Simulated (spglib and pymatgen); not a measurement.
**Pr2Ti2S2O5 structure problem**

A powder of Pr2Ti2S2O5 is tetragonal.

Simulated powder pattern, Cu Kα, λ = 1.54184 Å (kinematic, ideal powder, no thermal factors, no anomalous dispersion; the 18 strongest lines at most, above 1 %, up to 2θ = 90°):

| 2θ (°) | I/Imax (%) |
|---|---|
| 7.55 | 54 |
| 15.14 | 48 |
| 25.59 | 100 |
| 29.86 | 15 |
| 30.54 | 12 |
| 32.56 | 63 |
| 33.47 | 16 |
| 35.40 | 53 |
| 40.11 | 35 |
| 41.77 | 36 |
| 45.25 | 18 |
| 46.72 | 39 |
| 54.02 | 26 |
| 57.95 | 13 |
| 59.95 | 22 |
| 64.30 | 18 |
| 64.44 | 19 |
| 83.15 | 18 |

Q: Index the lines and give the lattice centring and cell parameters.

A: Centring I, a = b = 3.8889 Å, c = 23.4148 Å, α = β = γ = 90.00°. Lines: 7.55° (002), 15.14° (004), 25.59° (103), 29.86° (105), 30.54° (008), 32.56° (110), 33.47° (112), 35.40° (107), 40.11° (116), 41.77° (109), 45.25° (118), 46.72° (200), 54.02° (213), 57.95° (1 1 12), 59.95° (217), 64.30° (1 0 15), 64.44° (219), 83.15° (2 1 15). The structure behind the pattern has space group I4/mmm (No. 139); the lines alone need not fix it.

The structure is the DFT-relaxed one (GGA, GGA+U or r2SCAN) of Materials Project entry mp-552963. (spglib and pymatgen; tolerance 0.01 Å.)
